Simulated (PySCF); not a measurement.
Positional isomers: trisilane methoxy. Gas-phase values, no solvent. One relaxed conformer stands for each flexible species; it need not be the lowest. Strings in code marks are SMILES.

Quantity: electronic energy of isomers of CH10OSi3 relative to `CO[SiH2][SiH2][SiH3]` (C–O–Si–Si torsion 179°, O–Si–Si–Si torsion -42°), in eV.

Level 1: B3LYP/3-21G // ωB97X-D3(BJ)/def2-TZVP (PySCF)
Level 2: B3LYP/6-31G* // ωB97X-D3(BJ)/def2-TZVP (PySCF)
Level 3: PBE/6-31G* // ωB97X-D3(BJ)/def2-TZVP (PySCF)
Level 4: frozen-core MP2/6-31G* // ωB97X-D3(BJ)/def2-TZVP (PySCF)

```csv
species,level 2,level 3,level 4
`CO[SiH]([SiH3])[SiH3]` (C–O–Si–Si torsion 180°),0.089,0.075,0.110
```

Problem. What does level 1 give for each?

Solution. 
- `CO[SiH]([SiH3])[SiH3]` (C–O–Si–Si torsion 180°): 0.075
